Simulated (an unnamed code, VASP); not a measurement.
# Cross-check of SnGe2 between VASP and the unnamed code, part 2 of 2

One calculation is typed for both programs; each brings its own data sets. How far apart do they land? The cell is generated by rule, not measured, and may not be a known phase. The cell is taken from a series of runs on this material, whose earlier steps may have relaxed, scaled, displaced or heated it; both programs get it as it stands.

VASP 6.6.1 and the unnamed code.

So far. Step 2 (VASP: single point, PBEsol, pair 1): The run ends at a pressure of -0.08 GPa, with forces up to 0.15 eV/Å. Step 3 (unnamed code: single point, PBEsol, pair 1): The run ends at a pressure of 0.01 GPa, with forces up to 0.15 eV/Å.

The structure was built from a prototype and need not be the compound's stable phase.

## (5) the unnamed code: single point, PBEsol, pair 2

Level of this step: the unnamed code beside VASP: Kohn-Sham DFT, plane waves, PBEsol (unnamed code).

With cell and atoms fixed, the geometry can't cause a difference; cores, projectors, grids and the points listed under the comparison can.

The cell is taken from a series of runs on this material, whose earlier steps may have relaxed, scaled, displaced or heated it; both programs get it as it stands.

File input.yaml:

```yaml
crystal:
  lattice:
    - [5.9457589544, 0.0, 0.0]
    - [0.0, 5.9457589544, 0.0]
    - [0.0, 0.0, 11.8915179088]
  atoms:
    - { symbol: Sn, position: [0.0, 0.0, 0.0] }
    - { symbol: Sn, position: [0.0, 0.0, 0.5] }
    - { symbol: Sn, position: [0.5, 0.5, 0.25] }
    - { symbol: Sn, position: [0.5, 0.5, 0.75] }
    - { symbol: Ge, position: [0.2404859005, 0.2595140995, 0.125] }
    - { symbol: Ge, position: [0.2595140995, 0.2404859005, 0.625] }
    - { symbol: Ge, position: [0.7595140995, 0.7404859005, 0.125] }
    - { symbol: Ge, position: [0.7404859005, 0.7595140995, 0.625] }
    - { symbol: Ge, position: [0.75, 0.25, 0.375] }
    - { symbol: Ge, position: [0.75, 0.25, 0.875] }
    - { symbol: Ge, position: [0.25, 0.75, 0.375] }
    - { symbol: Ge, position: [0.25, 0.75, 0.875] }
kpoints:
  mp_grid: { grid: [6, 6, 4] }
hamiltonian:
  xc: pbesol
scf:
  occupations: { method: methfessel_paxton, width: 0.2 }
output:
  forces: true
  stress: true
  eigenvalues: true
```

Run with:

```sh
> dft run input.yaml --threads 8 --pin off --max-ram 14336MiB --backend cpu --events-out ev --progress --plain --runs-dir out
```

Numbers of over 12 decimals in the logs are rounded to 6 here.

What it wrote:

```text
[...]
Crystal: 12 atoms, lattice volume = 420.390 Å³
Basis set: ecut = 420 eV, 8183 PW (Γ), exchange–correlation on 80×80×160 points (8 copies of the dense FFT grid, shifted against one another)
Bands: 101, of which v1, the nominal top of the filled ones, is band 84 counted from 1 (83 counted from 0)
Symmetry: 8 space group operations
[...]
k-points: 39 of 144
[...]
k-point 0: bands = [... 80 lower, 4.1606, 4.3123, 4.3131, 5.2415, 5.2520, 5.5604, 5.6046, 5.6183, ... 13 higher]
  k-point 1: bands = [... 80 lower, 3.9345, 4.4884, 4.5979, 5.1864, 5.1916, 5.4362, 5.4538, 5.4541, ... 13 higher]
  k-point 2: bands = [... 80 lower, 4.0393, 4.0393, 5.0605, 5.0605, 5.1724, 5.1724, 5.3046, 5.3046, ... 13 higher]
  k-point 38: bands = [... 80 lower, 4.2328, 4.2328, 5.3309, 5.3309, 5.7264, 5.7264, 6.0557, 6.0557, ... 13 higher]
[key lines of the parts left out:]
SCF converged after 7 iterations
Free energy (F): -57813.137129 eV
Fermi energy:    4.966641 eV
P = ⅓ Tr σ = -0.0060 GPa (-0.060 kbar)
```

The job ended after 21 s (8 threads of Arm Neoverse N1, shared host; peak memory 2.6 GiB).

The run ends at a pressure of -0.01 GPa, with forces up to 0.30 eV/Å.

## (6) VASP: single point, PBEsol, pair 2

The same cell, functional, mesh and smearing now go to VASP, with its own data sets.

File INCAR:

```
SYSTEM = SnGe2
PREC = Accurate
ENCUT = 500
EDIFF = 1E-06
NELM = 120
ISMEAR = 1
SIGMA = 0.2
LREAL = .FALSE.
ALGO = Normal
GGA = PS
NBANDS = 104
LORBIT = 11
LWAVE = .FALSE.
LCHARG = .FALSE.
ISIF = 2
LASPH = .TRUE.
GGA_COMPAT = .FALSE.
KPAR = 2
```

File POSCAR:

```
SnGe2
1.0
    5.9457589544      0.0000000000      0.0000000000
    0.0000000000      5.9457589544      0.0000000000
    0.0000000000      0.0000000000     11.8915179088
Sn Ge
4 8
Direct
    0.0000000000      0.0000000000      0.0000000000
    0.0000000000      0.0000000000      0.5000000000
    0.5000000000      0.5000000000      0.2500000000
    0.5000000000      0.5000000000      0.7500000000
    0.2404859005      0.2595140995      0.1250000000
    0.2595140995      0.2404859005      0.6250000000
    0.7595140995      0.7404859005      0.1250000000
    0.7404859005      0.7595140995      0.6250000000
    0.7500000000      0.2500000000      0.3750000000
    0.7500000000      0.2500000000      0.8750000000
    0.2500000000      0.7500000000      0.3750000000
    0.2500000000      0.7500000000      0.8750000000
```

File KPOINTS:

```
Automatic mesh
0
Gamma
6 6 4
0 0 0
```

Potentials, in the order of the species: Sn_d and Ge_d (PBE family, release 64).

Run with:

```sh
> mpirun -np 2 vasp_std
```

What it wrote:

```text
[banner, memory and clock lines left out]
running    2 mpi-ranks, on    1 nodes
[...]
[... a notice as in an earlier step ...]

 LDA part: xc-table for (Slater+PW92), standard interpolation
 POSCAR, INCAR and KPOINTS ok, starting setup
[...]
entering main loop
       N       E                     dE             d eps       ncg     rms          rms(c)
DAV:   1     0.219251897976E+04    0.21925E+04   -0.75324E+04 10136   0.332E+03
DAV:   2     0.490256151343E+03   -0.17023E+04   -0.16328E+04  8112   0.104E+03
DAV:   3     0.140977057450E+02   -0.47616E+03   -0.46216E+03  8432   0.284E+02
DAV:   4    -0.405494498107E+02   -0.54647E+02   -0.52890E+02  9256   0.105E+02
[...]
DAV:  12    -0.425732385759E+02   -0.83361E-05   -0.67553E-05  9504   0.659E-02    0.631E-03
DAV:  13    -0.425732399069E+02   -0.13310E-05   -0.80469E-06  6640   0.394E-02    0.209E-03
DAV:  14    -0.425732402779E+02   -0.37104E-06   -0.26581E-06  6304   0.184E-02
   1 F= -.42573240E+02 E0= -.42573036E+02  d E =-.612052E-03
```

From OUTCAR (step 6):

```text
  Total       -0.2233671     -0.2233671     -0.3235869     -0.0189096      0.0000000      0.0000000
  in kB       -0.8512905     -0.8512905     -1.2332458     -0.0720676      0.0000000      0.0000000
  external PRESSURE =      -0.9786089 kB  Pullay stress =       0.0000000 kB

 POSITION                                       TOTAL-FORCE (eV/Angst)
 -----------------------------------------------------------------------------------
      0.00000      0.00000      0.00000         0.000000      0.000000     -0.000074
      0.00000      0.00000      5.94576         0.000000      0.000000     -0.000074
      2.97288      2.97288      2.97288         0.000000      0.000000      0.000074
      2.97288      2.97288      8.91864         0.000000      0.000000      0.000074
      1.42987      1.54301      1.48644        -0.210042      0.210042     -0.000000
      1.54301      1.42987      7.43220         0.210042     -0.210042     -0.000000
      4.51589      4.40275      1.48644         0.210042     -0.210042     -0.000000
      4.40275      4.51589      7.43220        -0.210042      0.210042     -0.000000
      4.45932      1.48644      4.45932         0.000000      0.000000     -0.000000
      4.45932      1.48644     10.40508         0.000000      0.000000     -0.000000
      1.48644      4.45932      4.45932        -0.000000      0.000000     -0.000000
      1.48644      4.45932     10.40508         0.000000      0.000000     -0.000000
 -----------------------------------------------------------------------------------
    total drift:                               -0.000000      0.000000      0.000000

  FREE ENERGIE OF THE ION-ELECTRON SYSTEM (eV)
  ---------------------------------------------------
  free  energy   TOTEN  =       -42.5732402779 eV

  energy  without entropy=      -42.5726282259  energy(sigma->0) =      -42.57303626

[... 2 parts as in an earlier step ...]

[... 1 further part left out ...]
[key lines of the parts left out:]
E-fermi :   2.7048
```

The run ends at a pressure of -0.10 GPa, with forces up to 0.30 eV/Å.

## (7) Side by side

Compared:

```csv
quantity,unnamed code,VASP,difference
pressure (GPa),-0.01,-0.10,+0.09
```

Forces on 7 of the 12 atoms, those with the largest forces and the largest differences (eV/Å; atoms numbered as in POSCAR):

```csv
atom,"unnamed code x, y, z","VASP x, y, z"
Sn2,"0.000, 0.000, 0.000","0.000, 0.000, 0.000"
Sn3,"0.000, 0.000, 0.000","0.000, 0.000, 0.000"
Sn4,"0.000, 0.000, 0.000","0.000, 0.000, 0.000"
Ge5,"-0.211, 0.211, 0.000","-0.210, 0.210, 0.000"
Ge6,"0.211, -0.211, 0.000","0.210, -0.210, 0.000"
Ge7,"0.211, -0.211, 0.000","0.210, -0.210, 0.000"
Ge8,"-0.211, 0.211, 0.000","-0.210, 0.210, 0.000"
```

The forces differ by 0.2 meV/Å r.m.s., which is 0.2 % of the r.m.s. force of 0.099 eV/Å (both taken over all components).

## (8) VASP: single point, PBEsol, pair 3

With cell and atoms fixed, the geometry can't cause a difference; cores, projectors, grids and the points listed under the comparison can.

INCAR is that of step 6.

POSCAR, as its differences from that of step 6:

```diff
@@ -12,6 +12,6 @@
     0.5000000000      0.5000000000      0.7500000000
-    0.2404859005      0.2595140995      0.1250000000
-    0.2595140995      0.2404859005      0.6250000000
-    0.7595140995      0.7404859005      0.1250000000
-    0.7404859005      0.7595140995      0.6250000000
+    0.2333503258      0.2666496742      0.1250000000
+    0.2666496742      0.2333503258      0.6250000000
+    0.7666496742      0.7333503258      0.1250000000
+    0.7333503258      0.7666496742      0.6250000000
     0.7500000000      0.2500000000      0.3750000000
```

KPOINTS is that of step 6.

Run with:

```sh
> mpirun -np 2 vasp_std
```

What it wrote:

```text
[... set-up lines as in an earlier step ...]
 entering main loop
       N       E                     dE             d eps       ncg     rms          rms(c)
DAV:   1     0.219436539146E+04    0.21944E+04   -0.75348E+04 10176   0.332E+03
DAV:   2     0.492412263378E+03   -0.17020E+04   -0.16310E+04  8112   0.105E+03
DAV:   3     0.143391223239E+02   -0.47807E+03   -0.46356E+03  8424   0.284E+02
DAV:   4    -0.405785011724E+02   -0.54918E+02   -0.53130E+02  9208   0.106E+02
[...]
DAV:  12    -0.426694285389E+02   -0.51765E-05   -0.40807E-05  9200   0.421E-02    0.659E-03
DAV:  13    -0.426694295584E+02   -0.10195E-05   -0.31213E-06  6656   0.157E-02    0.185E-03
DAV:  14    -0.426694297686E+02   -0.21022E-06   -0.10352E-06  5216   0.558E-03
   1 F= -.42669430E+02 E0= -.42669968E+02  d E =0.161398E-02
```

From OUTCAR (step 8):

```text
  Total       -0.4348951     -0.4348951     -0.2626938     -0.0432973      0.0000000      0.0000000
  in kB       -1.6574606     -1.6574606     -1.0011716     -0.1650134      0.0000000      0.0000000
  external PRESSURE =      -1.4386976 kB  Pullay stress =       0.0000000 kB

 POSITION                                       TOTAL-FORCE (eV/Angst)
 -----------------------------------------------------------------------------------
      0.00000      0.00000      0.00000        -0.000000     -0.000000      0.000832
      0.00000      0.00000      5.94576        -0.000000      0.000000      0.000832
      2.97288      2.97288      2.97288        -0.000000      0.000000     -0.000832
      2.97288      2.97288      8.91864        -0.000000      0.000000     -0.000832
      1.38744      1.58543      1.48644        -0.354699      0.354699      0.000000
      1.58543      1.38744      7.43220         0.354699     -0.354699      0.000000
      4.55831      4.36032      1.48644         0.354699     -0.354699      0.000000
      4.36032      4.55831      7.43220        -0.354699      0.354699     -0.000000
      4.45932      1.48644      4.45932        -0.000000      0.000000     -0.000000
      4.45932      1.48644     10.40508        -0.000000      0.000000     -0.000000
      1.48644      4.45932      4.45932        -0.000000     -0.000000     -0.000000
      1.48644      4.45932     10.40508        -0.000000      0.000000     -0.000000
 -----------------------------------------------------------------------------------
    total drift:                               -0.000000     -0.000000     -0.000000

  FREE ENERGIE OF THE ION-ELECTRON SYSTEM (eV)
  ---------------------------------------------------
  free  energy   TOTEN  =       -42.6694297686 eV

  energy  without entropy=      -42.6710437485  energy(sigma->0) =      -42.66996776

[... 2 parts as in an earlier step ...]

[... 1 further part left out ...]
[key lines of the parts left out:]
E-fermi :   2.7135
```

The run ends at a pressure of -0.14 GPa, with forces up to 0.50 eV/Å.

## (9) the unnamed code: single point, PBEsol, pair 3

The same cell, functional, mesh and smearing now go to the unnamed code, which takes its cutoff from its data sets.

The cell is taken from a series of runs on this material, whose earlier steps may have relaxed, scaled, displaced or heated it; both programs get it as it stands.

input.yaml, as its differences from that of step 5:

```diff
@@ -10,6 +10,6 @@
     - { symbol: Sn, position: [0.5, 0.5, 0.75] }
-    - { symbol: Ge, position: [0.2404859005, 0.2595140995, 0.125] }
-    - { symbol: Ge, position: [0.2595140995, 0.2404859005, 0.625] }
-    - { symbol: Ge, position: [0.7595140995, 0.7404859005, 0.125] }
-    - { symbol: Ge, position: [0.7404859005, 0.7595140995, 0.625] }
+    - { symbol: Ge, position: [0.2333503258, 0.2666496742, 0.125] }
+    - { symbol: Ge, position: [0.2666496742, 0.2333503258, 0.625] }
+    - { symbol: Ge, position: [0.7666496742, 0.7333503258, 0.125] }
+    - { symbol: Ge, position: [0.7333503258, 0.7666496742, 0.625] }
     - { symbol: Ge, position: [0.75, 0.25, 0.375] }
```

Run with:

```sh
> dft run input.yaml --threads 8 --pin off --max-ram 14336MiB --backend cpu --events-out ev --progress --plain --runs-dir out
```

What it wrote:

```text
[...]
Crystal: 12 atoms, lattice volume = 420.390 Å³
Basis set: ecut = 420 eV, 8183 PW (Γ), exchange–correlation on 80×80×160 points (8 copies of the dense FFT grid, shifted against one another)
Bands: 101, of which v1, the nominal top of the filled ones, is band 84 counted from 1 (83 counted from 0)
Symmetry: 8 space group operations
[...]
k-points: 39 of 144
[...]
k-point 0: bands = [... 80 lower, 4.1686, 4.3180, 4.3203, 5.2375, 5.2702, 5.5039, 5.5433, 5.5816, ... 13 higher]
  k-point 1: bands = [... 80 lower, 3.9367, 4.5001, 4.5989, 5.1656, 5.1797, 5.3796, 5.4750, 5.4793, ... 13 higher]
  k-point 2: bands = [... 80 lower, 4.0654, 4.0654, 5.0484, 5.0484, 5.1291, 5.1291, 5.3610, 5.3610, ... 13 higher]
  k-point 38: bands = [... 80 lower, 4.2420, 4.2420, 5.3357, 5.3357, 5.7221, 5.7221, 6.0166, 6.0166, ... 13 higher]
[key lines of the parts left out:]
SCF converged after 7 iterations
Free energy (F): -57813.233426 eV
Fermi energy:    4.975391 eV
P = ⅓ Tr σ = -0.0486 GPa (-0.486 kbar)
```

Wall time 21 s (8 threads of Arm Neoverse N1, shared host); peak memory 2.6 GiB.

The run ends at a pressure of -0.05 GPa, with forces up to 0.50 eV/Å.

## (10) Comparison

The two programs side by side:

```csv
quantity,unnamed code,VASP,difference
pressure (GPa),-0.05,-0.14,+0.10
```

Forces on 8 of the 12 atoms, those with the largest forces and the largest differences (eV/Å; atoms numbered as in POSCAR):

```csv
atom,"unnamed code x, y, z","VASP x, y, z"
Sn1,"0.000, 0.000, 0.001","0.000, 0.000, 0.001"
Sn2,"0.000, 0.000, 0.001","0.000, 0.000, 0.001"
Sn3,"0.000, 0.000, -0.001","0.000, 0.000, -0.001"
Sn4,"0.000, 0.000, -0.001","0.000, 0.000, -0.001"
Ge5,"-0.355, 0.355, 0.000","-0.355, 0.355, 0.000"
Ge6,"0.355, -0.355, 0.000","0.355, -0.355, 0.000"
Ge7,"0.355, -0.355, 0.000","0.355, -0.355, 0.000"
Ge8,"-0.355, 0.355, 0.000","-0.355, 0.355, 0.000"
```

The forces differ by 0.1 meV/Å r.m.s., which is 0.1 % of the r.m.s. force of 0.167 eV/Å (both taken over all components).

## (11) Summary of results

```json
{
 "r.m.s. force difference (single point, PBEsol, pair 1)": "0.12 meV/Å",
 "r.m.s. force difference (single point, PBEsol, pair 2)": "0.22 meV/Å",
 "r.m.s. force difference (single point, PBEsol, pair 3)": "0.11 meV/Å"
}
```

What this shows: The r.m.s. force difference is 0.22 meV/Å (single point, PBEsol, pair 2), within the 12 meV/Å picked in this series as the mark of a large difference. Such differences can come from data sets, numerical settings and the points named under the comparisons, not from the functional's error against experiment.

[Lines on the potential files, build, host, timing and source positions are cut from VASP's logs without a mark.]

[Logs are printed without paths, hosts, clocks, repeated set-up lines and the standing remarks that a program may print on its own settings, such as how far it seeks lower states.]

[Hosts, paths, dates, database ids (printed as entryN), source tags and the programs' standing remarks are cut or masked in the printed files.]

[VASP runs that did not converge can be left out without a line of their own.]
